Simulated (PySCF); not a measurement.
Computed IR spectrum (relative IR intensity) of a molecule C3H6O2Si. Coordinates come from a PBE-D3(BJ)/def2-SVP optimisation. Other conformers were not sampled. Level of theory: PBE-D3(BJ)/def2-SVP run with PySCF 2.14.0. Frequencies are harmonic and unscaled.

Lines under 2 % of the strongest are left out, and lines within 2 cm⁻¹ are merged.

```
ν (cm⁻¹)  relative intensity
--------  ------------------
298                      2.7
588                      5.6
622                      6.9
660                      8.2
733                       24
791                       15
853                       13
899                       72
940                       42
1062                      24
1094                     2.7
1283                     2.9
1325                     4.7
1400                     3.5
1833                     100
2144                      45
2157                      54
2930                      11
2977                     4.4
3074                     4.0
```

Question: Pick the molecule that these values belong to.
A) C=COC(=O)[SiH3]
B) C=CC1O[SiH2]O1
C) C[C@H]1O[SiH2]C1=O
D) O=C[C@H]1OC[SiH2]1

Answer: C, C[C@H]1O[SiH2]C1=O
